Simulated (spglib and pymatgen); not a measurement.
**GdCo3B2 in P6/mmm**

Space group P6/mmm (No. 191); a = 5.059 Å, b = 5.059 Å, c = 2.933 Å, α = 90.00°, β = 90.00°, γ = 120.00°

```json
[
 {"atom": "Gd", "site": "1a", "symmetry": "6/mmm", "x": "0.0000", "y": "0.0000", "z": "0.0000"},
 {"atom": "Co", "site": "3g", "symmetry": "mmm", "x": "0.5000", "y": "0.5000", "z": "0.5000"},
 {"atom": "B", "site": "2c", "symmetry": "-6m2", "x": "0.3333", "y": "0.6667", "z": "0.0000"}
]
```

In the conventional cell, repeated periodically, the Co atom at (0.5000, 0.5000, 0.5000) of the first cell is removed; no atom relaxes.

Q: What space group results, and how do the sites split?

A: Orthorhombic, point group mmm (order 8, from 24), Pearson symbol oS10. Sites in one of the equivalent settings:

Space group Cmmm (No. 65); a = 5.059 Å, b = 8.763 Å, c = 2.933 Å, α = β = γ = 90.00°

```json
[
 {"atom": "Gd", "site": "2a", "symmetry": "mmm", "x": "0.0000", "y": "0.0000", "z": "0.0000"},
 {"atom": "Co", "site": "4f", "symmetry": "..2/m", "x": "0.2500", "y": "0.2500", "z": "0.5000"},
 {"atom": "B", "site": "4i", "symmetry": "m2m", "x": "0.0000", "y": "0.3333", "z": "0.0000"}
]
```

The structure is the DFT-relaxed one (GGA, GGA+U or r2SCAN) of Materials Project entry mp-21252. Analysis: spglib and pymatgen, 0.01 Å.
